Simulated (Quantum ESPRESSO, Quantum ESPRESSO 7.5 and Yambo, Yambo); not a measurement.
## NbInO4 (P2/c): G0W0 on several meshes in Yambo

Wanted: mesh dependence of G0W0 for NbInO4 (P2/c).

Calculated with Quantum ESPRESSO 7.5 and Yambo 5.3.0; LDA and many-body steps on it, plane waves.

### Step 1. The structure

It takes space group P2/c (No. 13, monoclinic). Conventional cell: a = 4.835 Å, b = 5.771 Å, c = 5.144 Å, α = 90.00°, β = 91.13°, γ = 90.00°. Nearest to Nb lie 6 O at 1.88 to 2.13 Å. In has 6 O at 2.11 to 2.23 Å nearest. Nearest to O lie 1 Nb at 1.88 Å and 2 In at 2.14 to 2.23 Å. O has 2 Nb at 1.97 to 2.13 Å and 1 In at 2.11 Å nearest. Farther neighbours and most contacts between anions are not listed.

As a file:

```cif
data_structure
_symmetry_space_group_name_H-M 'P2/c'
_symmetry_Int_Tables_number 13
_cell_length_a 4.8355
_cell_length_b 5.7709
_cell_length_c 5.1440
_cell_angle_alpha 90.000
_cell_angle_beta 91.130
_cell_angle_gamma 90.000
_cell_volume 143.52
loop_
_atom_site_label
_atom_site_type_symbol
_atom_site_symmetry_multiplicity
_atom_site_Wyckoff_symbol
_atom_site_fract_x
_atom_site_fract_y
_atom_site_fract_z
_atom_site_occupancy
Nb1 Nb 2 e 0.00000 0.17474 0.25000 1
In1 In 2 f 0.50000 0.67878 0.25000 1
O1 O 4 g 0.26112 0.62117 0.90081 1
O2 O 4 g 0.21279 0.89587 0.43605 1
```

Geometry: measured (diffraction); atoms relaxed with LDA. The runs that relaxed it are not among those shown.

### Step 2. Empty states on the mesh, 2×1×1 mesh, 128 bands

This step: Quantum ESPRESSO 7.5; DFT, LDA, plane waves, norm-conserving pseudopotentials.

The sums over transitions need many empty states on a uniform mesh; this step solves for them.

Contents of pw.in:

```
&control
  calculation = 'nscf'
  prefix = 'x'
  outdir = 'o'
  pseudo_dir = 'pseudo'
/
&system
  ibrav = 0
  nat = 12
  ntyp = 3
  ecutwfc = 80.0
  nbnd = 128
  force_symmorphic = .true.
/
&electrons
  conv_thr = 1e-9
  electron_maxstep = 80
  diago_full_acc = .true.
  diago_thr_init = 5e-6
/
ATOMIC_SPECIES
  Nb 92.906 Nb.upf
  In 114.82 In.upf
  O 15.999 O.upf
CELL_PARAMETERS angstrom
  4.8355000000 -0.0000000000 -0.0000000000
  -0.0000000000 5.7709000000 0.0000000000
  -0.1014445258 0.0000000000 5.1429996119
ATOMIC_POSITIONS crystal
  Nb 0.0000000000 0.1747437822 0.2500000000
  Nb 0.0000000000 0.8252562178 0.7500000000
  In 0.5000000000 0.6787797421 0.2500000000
  In 0.5000000000 0.3212202579 0.7500000000
  O 0.2611183778 0.6211746237 0.9008055843
  O 0.7388816566 0.6211746237 0.5991944291
  O 0.7388816566 0.3788253763 0.0991944291
  O 0.2611183778 0.3788253763 0.4008055843
  O 0.2127900770 0.8958676640 0.4360458970
  O 0.7872099575 0.8958676640 0.0639541164
  O 0.7872099575 0.1041323360 0.5639541164
  O 0.2127900770 0.1041323360 0.9360458970
K_POINTS automatic
  2 1 1 0 0 0
```

On the command line:

```
$ OMP_NUM_THREADS=1 mpirun -n 8 pw.x -nk 4 -in pw.in > pw.out
```

Log:

```text
Program PWSCF v.7.5 starts

     This program is part of the open-source Quantum ESPRESSO suite
     for quantum simulation of materials; please cite
         "P. Giannozzi et al., J. Phys.:Condens. Matter 21 395502 (2009);
         "P. Giannozzi et al., J. Phys.:Condens. Matter 29 465901 (2017);
         "P. Giannozzi et al., J. Chem. Phys. 152 154105 (2020);
     in publications or presentations arising from this work. More details at

     Atomic positions and unit cell read from directory:
     o/x.save/

     Message from routine setup:
[...]
k =-0.5000 0.0000-0.0099 ( 11706 PWs)   bands (ev):

  -102.9741-102.9739 -61.6012 -61.5993 -61.5853 -61.5833 -61.5692 -61.5685
[...]
[... 4 further rows ...]
    36.5324  36.8025  37.6664  37.8140  38.4096  38.4645  38.9365  39.1059
    39.6024  40.0889  40.2370  40.5559  40.7298  41.2380  41.3536  41.7139

     highest occupied, lowest unoccupied level (ev):     9.5417   13.1492

     XML data file, pseudopotentials, collected wavefunctions

=------------------------------------------------------------------------------=
   JOB DONE.
=------------------------------------------------------------------------------=
```

The job ended after 6.9 s (8 MPI ranks of Arm Neoverse V2, shared host; peak memory 0.74 GiB; 55 s of CPU time).

This step gave:

| Property | Result |
| --- | --- |
| gap | 3.608 eV |
| k of the valence top | -0.5, 0, 0 |
| k of the conduction bottom | 0, 0, 0 |
| least direct gap | 3.659 eV |
| k points computed | 2 |
| lowest point of the top converged band, above the valence top | 32.17 eV |

On this mesh the gap is 3.608 eV.

The density comes from a self-consistent run that is not shown.

### Step 3. Conversion and set-up

This step: Yambo 5.3.0; conversion and set-up on LDA, plane waves, norm-conserving pseudopotentials.

The states are converted to the many-body program's format and the q mesh is built.

On the command line:

```
$ (cd o/x.save; p2y > p2y.log; mv SAVE ../..); yambo > setup.log
```

Log:

```text
 Yambo, version 5.3.0

 [02] CORE Variables Setup
 =========================

  [02.01] Unit cells
  ==================

  Cell kind             :  Unknown
  Atoms in the cell     :  Nb  In  O
  number of Nb atoms    :  2
  number of In atoms    :  2
  number of O  atoms    :   8

  List of atomic masses
  Mass of Nb    :  92.90600
  Mass of In    :  114.8200
  Mass of O     :  15.99900

  List of atomic coordinates    : [cc]
  Nb1       : -0.047926  1.905654  2.429715  order 1
  Nb2       : -0.143777  8.999766  7.289146  order 2
[...]
0.000000  0.000000  0.000000  0.000000  0.000000  0.000000  0.000000  0.000000
   0.000000  0.000000  0.000000  0.000000  0.000000  0.000000  0.000000  0.000000

 [03] Transferred momenta grid and indexing
 ==========================================

 IBZ Q-points                                      :  2
 BZ  Q-points                                      :  2

 K/Q-points units:
 rlu = crystal or reduced units; cc = cartesian coordinates; iku = interal k-units

 Q [1]          [rlu]:  0.000000  0.000000  0.000000
 Q [2]          [rlu]: -0.50000       0.0000     -0.71075E-19

  [03.01] X indexes
  =================

   [03.01.01] Sigma indexes
   ========================

 [06] Game Over & Game summary
```

### Step 4. 2×1×1

G0W0 replaces the xc potential by the self-energy, built once from these orbitals. Only a window of levels is corrected, while the sums run over the empty bands that the input names.

This step: G0W0 on LDA, plane waves, norm-conserving pseudopotentials.

Contents of gw13.in:

```
HF_and_locXC
gw0
dyson
ppa
em1d
rim_cut
RandQpts= 1000000
RandGvec= 1 RL
EXXRLvcs= 80 Ry
VXCRLvcs= 320 Ry
Chimod= "HARTREE"
% BndsRnXp
 1 | 128 |
%
NGsBlkXp= 6.5 Ry
% LongDrXp
 1 | 1 | 1 |
%
% GbndRnge
 1 | 128 |
%
DysSolver= "n"
ExtendOut
PPAPntXp= 27.21138 eV
% QPkrange
 2 | 2 | 57 | 60 |
 1 | 1 | 57 | 60 |
%
```

On the command line:

```
$ OMP_NUM_THREADS=2 mpirun -n 4 yambo -F gw13.in -J gw13 -C gw13 > gw13.log
```

Log:

```text
 Yambo, version 5.3.0

 [02] CORE Variables Setup
 =========================

  [... cell, symmetries and grids as in the set-up ...]

  [02.05] Energies & Occupations
  ==============================

  [X] === General ===
  [X] Electronic Temperature                        :  0.000000  0.000000 [eV K]
  [X] Bosonic    Temperature                        :  0.000000  0.000000 [eV K]
  [X] Finite Temperature mode                       : no
  [X] El. density                                   :  0.80827E+24 [cm-3]
  [X] Fermi Level                                   :  9.541688 [eV]

  [X] === Gaps and Widths ===
  [X] Conduction Band Min                           :  3.607525 [eV]
  [X] Valence Band Max                              :  0.000000 [eV]
  [X] Filled Bands                                  :   58
  [X] Empty Bands                                   :   59  128
  [X] Direct Gap                                    :  3.659042 [eV]
  [X] Direct Gap localized at k                     :  1
  [X] Indirect Gap                                  :  3.607525 [eV]
  [X] Indirect Gap between kpts                     :  2  1
  [X] Last valence band width                       :  0.051517 [eV]
  [X] 1st conduction band width                     :  0.358579 [eV]

 [03] Transferred momenta grid and indexing
 ==========================================

 IBZ Q-points                                      :  2
 BZ  Q-points                                      :  2

 K/Q-points units:
 rlu = crystal or reduced units; cc = cartesian coordinates; iku = interal k-units

 Q [1]          [rlu]:  0.000000  0.000000  0.000000
 Q [2]          [rlu]: -0.50000       0.0000     -0.71075E-19

 [04] Coloumb potential Random Integration (RIM)
 ===============================================

  [04.01] RIM initialization
  ==========================

  * Diagonal components only detected *

  8 x (sBL volume)        :  1.024475 [a.u.]
  sBZ random points       :  1000000
  Points outside the sBZ  :   7991612
  RL volume               :  0.256119 [a.u.]
  Integrated volume       :  0.256388 [a.u.]

  [04.02] RIM integrals
  =====================

  Gamma point sphere radius             :  0.182860 [a.u.]
  Points outside the sphere             :   800999
  [Int_sBZ(q=0) 1/q^2]*(Vol_sBZ)^(-1/3) =:  7.394754
                                 should be <:  7.795600

  Summary of Coulomb integrals for non-metallic bands |Q|[au] RIM/Bare

  Q [1] 0.100000E-4 0.948581 * Q [2] 0.343870 0.778806

 [05] Dipoles
 ============

  [05.01] Setup: observables and procedures
  =========================================

  [WARNING] [x,Vnl] slows the Dipoles computation. To neglect it rename the ns.kb_pp file

 [06] Dynamic Dielectric Matrix (PPA)
 ====================================

 [WR./gw13//ndb.pp]--------------------------------------------------------------
  Brillouin Zone Q/K grids (IBZ/BZ)                :  2  2  2  2
  RL vectors                                       :  13075 [WF]
  Coulomb cutoff potential                         : none
  Electronic Temperature                           :  0.000000 [K]
  Bosonic    Temperature                           :  0.000000 [K]
  PPA    diel. fun.  energies                      : Slater exchange(X)+Perdew & Wang(C)
  wavefunctions                                    : Slater exchange(X)+Perdew & Wang(C)
  Global Gauge                                     : length
  X matrix size                                    :  245
  X band range                                     :    1  128
  X e/h energy range                               : -1.000000 -1.000000 [eV]
  X Time ordering                                  : R
  X Hxc Kernel                                     : HARTREE
  X Drude frequency                                :  0.000000  0.000000
  X poles                                          :  100.0000 [o/o]
  RL vectors in the sum                            :  13075
  [r,Vnl] included                                 : yes
  Field direction                                  :  0.577350E-5  0.577350E-5  0.577350E-5
  BZ energy Double Grid                            : no
  BZ energy DbGd points                            : 0
  BZ Q point size factor                           : -1.000000
  X Optical Averaged directions                    : none

 [07] Local Exchange-Correlation + Non-Local Fock
 ================================================

 [VXC] Plane waves :   93599
 [EXS] Plane waves :  11705

 QP @ state[ 1 ] K range:  1  2
 QP @ state[ 1 ] b range:   57   60

 [xc] Functional : Slater exchange(X)+Perdew & Wang(C)
 [xc] LIBXC used to calculate xc functional
  PP Number of Atomic Species                      :  3
  NLCC RL compoments                               :   93599
  PP Number of Atomic Species                      :  3
  NLCC RL compoments                               :   93599

 [xc] E_xc :  -73.83151 [Ha]
      E_xc :  -147.6630 [Ry]

  Local XC kind (lXC) : Slater exchange(X)+Perdew & Wang(C)
  Non-Local XC kind (nlXC) : Hartree-Fock

  Corrections @ K [1] :  [eV]
 <57|nlXC|57> = -24.79554  0.10331E-16 <57|lXC|57> = -19.71451 -0.37763E-15
 <58|nlXC|58> = -25.03134  0.13821E-16 <58|lXC|58> = -19.66277 -0.11801E-16
 <59|nlXC|59> = -11.06609  0.19104E-17 <59|lXC|59> = -17.01132 -0.28104E-21
 <60|nlXC|60> = -11.41640 -0.96959E-19 <60|lXC|60> = -17.10970 -0.18882E-15

  Corrections @ K [2] :  [eV]
 <57|nlXC|57> = -25.04410 -0.98840E-17 <57|lXC|57> = -19.94223  0.29503E-17
 <58|nlXC|58> = -25.08698 -0.80157E-17 <58|lXC|58> = -19.69937 -0.47204E-15
 <59|nlXC|59> = -10.98759  0.12424E-18 <59|lXC|59> = -17.59815  0.18882E-15
 <60|nlXC|60> = -11.30177 -0.51269E-17 <60|lXC|60> = -17.72040 -0.18882E-15

  [07.01] Hartree-Fock occupations report
  =======================================

  [Hartree-Fock] === General ===
  [Hartree-Fock] Electronic Temperature             :  0.000000  0.000000 [eV K]
  [Hartree-Fock] Bosonic    Temperature             :  0.000000  0.000000 [eV K]
  [Hartree-Fock] Finite Temperature mode            : no
  [Hartree-Fock] El. density                        :  0.80827E+24 [cm-3]
  [Hartree-Fock] Fermi Level                        :  9.541688 [eV]

  [Hartree-Fock] === Gaps and Widths ===
  [Hartree-Fock] Conduction Band Min                :  9.552759 [eV]
  [Hartree-Fock] Valence Band Max                   : -5.387608 [eV]
  [Hartree-Fock] Filled Bands                       :   58
  [Hartree-Fock] Empty Bands                        :   59  128
  [Hartree-Fock] Direct Gap                         :  14.97285 [eV]
  [Hartree-Fock] Direct Gap localized at k          :  1
  [Hartree-Fock] Indirect Gap                       :  14.94037 [eV]
  [Hartree-Fock] Indirect Gap between kpts          :  2  1
  [Hartree-Fock] Last valence band width            :  0.032478 [eV]
  [Hartree-Fock] 1st conduction band width          :  1.023901 [eV]

 [08] Dyson equation: Newton solver
 ==================================

  [08.01] G0W0 (W PPA)
  ====================

  [  GW  ] Bands range     :    1  128
  [GW/PPA] G damping       :  0.100000 [eV]

  QP @ state[ 1 ] K range:  1  2
  QP @ state[ 1 ] b range:   57   60

   Sc/G bands                                       :    1  128
   Sc/G damping                                     :  0.100000 ev
   Sc bands terminator                              : no
   Sx RL components                                 :  11705

   QP @ state[ 1 ] K range                          :  1  2
   QP @ state[ 1 ] b range                          :   57   60
   GF energies kind                                 : Slater exchange(X)+Perdew & Wang(C)
   GF WF`s kind                                     : Slater exchange(X)+Perdew & Wang(C)
   Xs energies kind                                 : Slater exchange(X)+Perdew & Wang(C)
   Xs WF`s kind                                     : Slater exchange(X)+Perdew & Wang(C)

 [11] Game Over & Game summary
```

Hardware: 4 MPI ranks.

Numbers from this step:

- G0W0 gap on the points computed: 5.605 eV
- starting gap on the mesh: 3.608 eV
- k of the valence top: -0.5, 0, 0
- k of the conduction bottom: 0, 0, 0
- least direct G0W0 gap on the computed points: 5.648 eV
- Z at the valence top: 0.7710
- Z at the conduction bottom: 0.8126

The gap on the mesh goes from 3.61 eV to 5.60 eV, a correction of +2.00 eV.

### Step 5. Empty states on the mesh, 2×2×2 mesh, 128 bands

This step: Quantum ESPRESSO 7.5; DFT, LDA, plane waves, norm-conserving pseudopotentials.

pw.in: that of step 2 with these lines changed.

```diff
@@ -42,2 +42,2 @@
 K_POINTS automatic
-  2 1 1 0 0 0
+  2 2 2 0 0 0
```

On the command line:

```
$ OMP_NUM_THREADS=1 mpirun -n 8 pw.x -nk 4 -in pw.in > pw.out
```

Log:

```text
[banner, memory and clock lines left out]
Program PWSCF v.7.5 starts

     Atomic positions and unit cell read from directory:
     o/x.save/

     Message from routine setup:
     using ibrav=0 with symmetry is DISCOURAGED, use correct ibrav instead

     bravais-lattice index     =            0
     lattice parameter (alat)  =       9.1378  a.u.
     unit-cell volume          =     968.4964 (a.u.)^3
     number of atoms/cell      =           12
     number of atomic types    =            3
     number of electrons       =       116.00
[...]
[... 4 further rows ...]
[...]
k = 0.0000-0.4190 0.0000 ( 11668 PWs)   bands (ev):

  -102.9741-102.9739 -61.6012 -61.5994 -61.5853 -61.5833 -61.5692 -61.5685
[...]
[... 4 further rows ...]
    36.7235  37.1327  37.1795  37.9078  38.0823  38.2331  38.5265  38.6815
    38.9227  39.2188  39.9238  40.3962  40.8081  41.5331  41.7537  42.2059

          k = 0.0000-0.4190-0.4701 ( 11680 PWs)   bands (ev):

     [... further k-points ...]

     highest occupied, lowest unoccupied level (ev):     9.5417   12.9377

     XML data file, pseudopotentials, collected wavefunctions
```

Elapsed: 13 s, on 8 MPI ranks; peak memory 1.1 GiB; 1.7 min of CPU time.

Numbers from this step:

| Item | Value |
| --- | --- |
| gap | 3.396 eV |
| k of the valence top | -0.5, 0, 0 |
| k of the conduction bottom | 0, -0.5, 0 |
| least direct gap | 3.436 eV |
| k points computed | 8 |
| lowest point of the top converged band, above the valence top | 31.65 eV |

On this mesh the gap is 3.396 eV.

### Step 6. Conversion and set-up

This step: Yambo 5.3.0; conversion and set-up on LDA, plane waves, norm-conserving pseudopotentials.

On the command line:

```
$ (cd o/x.save; p2y > p2y.log; mv SAVE ../..); yambo > setup.log
```

Log:

```text
 Yambo, version 5.3.0

 [02] CORE Variables Setup
 =========================

  [02.01] Unit cells
  ==================

  Cell kind             :  Unknown
  Atoms in the cell     :  Nb  In  O
  number of Nb atoms    :  2
  number of In atoms    :  2
  number of O  atoms    :   8

  List of atomic masses
  Mass of Nb    :  92.90600
  Mass of In    :  114.8200
  Mass of O     :  15.99900

  List of atomic coordinates    : [cc]
  Nb1       : -0.047926  1.905654  2.429715  order 1
  Nb2       : -0.143777  8.999766  7.289146  order 2
[...]
==========================================

 IBZ Q-points                                      :   8
 BZ  Q-points                                      :   8

 K/Q-points units:
 rlu = crystal or reduced units; cc = cartesian coordinates; iku = interal k-units

 Q [1]          [rlu]:  0.000000  0.000000  0.000000
 Q [2]          [rlu]: -0.96193E-18   0.0000     -0.50000
 Q [3]          [rlu]:  0.000000 -0.500000  0.000000
[...]
Q [7]          [rlu]: -0.50000     -0.50000     -0.71075E-19
 Q [8]          [rlu]:  0.500000  0.500000 -0.500000

  [03.01] X indexes
  =================

   [03.01.01] Sigma indexes
   ========================

 [06] Game Over & Game summary
```

[end of part 1 of 2]

[Paths, hosts, dates, memory and timing lines, banners, echoed tables and standing remarks are left out of the program output.]

[Logs are printed without paths, hosts, clocks, repeated set-up lines and the standing remarks that a program may print on its own settings, such as how far it seeks lower states.]

[Runs of the session that timed out or met a known fault of the program may be left out.]

[Hosts, paths, dates, database ids (printed as entryN), source tags and the programs' standing remarks are cut or masked in the printed files.]
